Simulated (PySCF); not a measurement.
Gas-phase reaction: Na + Cl = NaCl

Method: PySCF energies plus ideal-gas RRHO corrections (1 bar). Table values come from the NASA 1993 polynomials. † marks an energy on the PBE0/def2-TZVP geometry and frequencies; other levels use their own. 6-31G* has spherical d functions here. Open shells (unrestricted): Na (multiplicity 2), Cl (multiplicity 2, electronic degeneracy 6); the rest are closed-shell singlets. Spin-orbit splitting is ignored; it lowers the true energy and changes the entropy of Cl. B3LYP is the form with VWN-RPA correlation. The harmonic model lacks anharmonicity and excited electronic states, which grow with temperature; levels with a mode under 35 cm⁻¹ are left out.

| level | ΔH°(298 K), kJ | minus table | ΔG°(600 K), kJ |
|---|---|---|---|
| table | -410.0 | - | -355.8 |
| B3LYP/6-31G* | -379.6 | 30.4 | -323.6 |
| B3LYP/def2-TZVP† | -386.0 | 24.0 | -329.9 |
| HF/def2-TZVP† | -291.8 | 118.2 | -235.7 |
| M06-2X/def2-TZVP† | -411.6 | -1.6 | -355.5 |
| PBE/def2-TZVP† | -392.5 | 17.5 | -336.4 |
| PBE0/def2-QZVP† | -391.2 | 18.8 | -335.1 |
| PBE0/def2-SVP† | -387.2 | 22.8 | -331.1 |
| r2SCAN/def2-TZVP† | -404.9 | 5.1 | -348.9 |
| LDA/def2-TZVP† | -432.5 | -22.5 | -376.4 |
| ωB97X-V/def2-TZVP† | -405.7 | 4.3 | -349.6 |
